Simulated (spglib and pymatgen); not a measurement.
## EuB4Ru: a form to analyse

Space group Pbam (No. 55); a = 6.0389 Å, b = 11.6911 Å, c = 3.5891 Å, α = β = γ = 90.00°

| atom | site | symmetry | x | y | z |
|---|---|---|---|---|---|
| Eu | 4g | ..m | 0.1279 | 0.1504 | 0.0000 |
| B | 4h | ..m | 0.2845 | 0.3158 | 0.5000 |
| B | 4h | ..m | 0.3620 | 0.4687 | 0.5000 |
| B | 4h | ..m | 0.3886 | 0.0462 | 0.5000 |
| B | 4h | ..m | 0.4760 | 0.1904 | 0.5000 |
| Ru | 4g | ..m | 0.1354 | 0.4112 | 0.0000 |

List the spots of the zero-order Laue zone for the beam along [011].

one of each Friedel pair, out to 0.93 1/Å (kinematic intensities, thin crystal, no double diffraction; above 0.5 % of the strongest):

```csv
hkl,g (1/Å),d (Å),I (%)
200,0.331,3.019,1.2
2 1 -1,0.441,2.267,100
2 -1 1,0.441,2.267,100
3 1 -1,0.576,1.736,2.4
3 -1 1,0.576,1.736,2.4
400,0.662,1.510,76
4 1 -1,0.724,1.382,0.7
4 -1 1,0.724,1.382,0.7
3 2 -2,0.766,1.306,2.9
3 -2 2,0.766,1.306,2.9
4 2 -2,0.882,1.133,1.7
4 -2 2,0.882,1.133,1.7
1 3 -3,0.890,1.124,6.0
1 -3 3,0.890,1.124,6.0
2 3 -3,0.935,1.070,15
2 -3 3,0.935,1.070,15
```

Structure: Materials Project mp-1191457, relaxed with DFT. (spglib and pymatgen; tolerance 0.01 Å.)
